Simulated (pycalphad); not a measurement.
All values are pycalphad results on the COST 507 light-alloy database (1999) (1 atm), not direct measurements. The data set is of 1999 and partly superseded.

Problem. How does the equilibrium phase assembly of Sn-70.75Zn (wt.%) change on cooling from 900 K to 300 K?

Solution. 
| T (K) | phases above | phases below |
|---|---|---|
| 646.7 | LIQUID | HCP_ZN + LIQUID |
| 471.7 | HCP_ZN + LIQUID | BCT_A5 + HCP_ZN |
Changes were sought between steps of 20 K, so a narrower field can be missed.

HCP_ZN is hcp (Zn); BCT_A5 is bct (Sn).
